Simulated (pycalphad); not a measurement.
Source of the numbers: pycalphad with the COST 507 light-alloy database (1999); pressure 1 atm. The database dates from 1999; later assessments differ in places, in temperatures and in the compounds included. Amounts are mole fractions of atoms. Kinetics are ignored, which matters at the lower temperatures.

Question: Give the equilibrium state of Mn-27.8Mg (at.%) at 202 °C.

Answer: CBCC_A12, fraction 0.722, with <0.01 Mg at.%; HCP_A3, fraction 0.278, with 99.99 Mg at.%.

Question: Give the equilibrium state of Mn-27.8Mg (at.%) at 977 °C.

Answer: 
```
T = 1250.00 K, P = 101325 Pa, N = 1 mol of atoms
G = -66851 J/mol, H = 35716 J/mol, S = 82.05 J/(mol K)  (SER reference)
chemical potentials (J/mol): Mn -66631, Mg -67423
phase             fraction      x(Mn)      x(Mg)
CUB_A13             0.7127     0.9992    0.00077
LIQUID              0.2873     0.0344     0.9656
```

HCP_A3 is hcp; CBCC_A12 is α-Mn; CUB_A13 is β-Mn.
